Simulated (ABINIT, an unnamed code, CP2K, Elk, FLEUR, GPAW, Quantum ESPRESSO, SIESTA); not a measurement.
**One structure in several programs: AgBr (Fm-3m, 2 atoms in the cell)**

Self-consistent single point.

```yaml
crystal:
  lattice:
    - [0.00000, 2.88500, 2.88500]
    - [2.88500, 0.00000, 2.88500]
    - [2.88500, 2.88500, 0.00000]
  atoms:
    - { symbol: Ag, position: [0.00000, 0.00000, 0.00000] }
    - { symbol: Br, position: [0.50000, 0.50000, 0.50000] }
```

All programs got the same cell, k-point mesh and kind of occupations (in the unnamed code's words: kpoints.mp_grid.grid = 10 10 10; scf.occupations.method = fermi_dirac; scf.occupations.width = 0.05 eV); potentials, basis and cutoffs are each program's usual ones.

```
code                                                                                                                                model  pressure (GPa)  gap on the mesh (eV)  k-points         cutoff
----------------  -----------------------------------------------------------------------------------------------------------------------  --------------  --------------------  --------  -------------
SIESTA            GGA PBE, numerical atomic orbitals DZP, PseudoDojo PBE standard norm-conserving potentials (rewritten from UPF to PSML)            1.10                 1.041       560    grid 300 Ry
Quantum ESPRESSO                                                                        PBE, SSSP 1.1.2 efficiency (PBE) pseudopotentials            1.57                 0.726        47          60 Ry
unnamed                                                                                                            PBE, default PAW files            1.53                 0.676        47        default
ABINIT                                                           PBE, norm-conserving pseudopotentials (PseudoDojo nc-sr-05 PBE standard)            1.48                 0.676        47        1116 eV
CP2K                                                              PBE, GPW, DZVP-MOLOPT-SR-GTH basis, GTH-PBE potentials (GTH_POTENTIALS)            2.42                 0.684       504    grid 500 Ry
GPAW                                                                                         PBE, GPAW PAW datasets PBE (gpaw-data 1.0.1)            1.73                 0.660        47         600 eV
FLEUR                                                                        PBE, all-electron FLAPW (FLEUR), scalar-relativistic valence               –                 0.753        47  Kmax 4 1/bohr
Elk                                                          PBE, all-electron FP-LAPW, Elk's shipped species files, default APW+lo basis               –                 0.597        47       rgkmax 7
```

A dash marks a value that a program does not give, or that is left out as unsure.

Gaps are read on the mesh.

The spread over the programs that give each value: pressure within 1.32 GPa; gap on the mesh within 0.444 eV.

The starting cell has typed, rounded lattice constants, without a prior relaxation at this level.

Why do the programs differ, and what cannot be compared?

Differences of this kind can come from the potentials, where these differ, and from what each basis and cutoff leave unconverged. The valence holds different numbers of electrons (SIESTA 26, Quantum ESPRESSO 26, the unnamed code 26, ABINIT 26, CP2K 18, GPAW 24, FLEUR 24). The zero of total energies and Fermi levels follows the potentials and each program's conventions, so they are not compared here. SIESTA and CP2K use small atom-centred bases, whose incompleteness enters pressures, forces and empty levels differently from a plane-wave cutoff. FLEUR and Elk treat all electrons, but the usual bases taken here (sphere radii, linearisation, local orbitals, empty states) were not tested for convergence, so the values are no reference for the others. The unnamed code's pressure is given at a fixed set of plane waves, as the other plane-wave codes print theirs; with its correction for the finite basis it is 1.57 GPa. The programs reduce the same mesh by symmetry to different extents, which changes the work and not the result. In the gap, SIESTA (by 0.365) lies more than 0.12 eV from the median of the plane-wave programs.

Keys are those of the unnamed code.
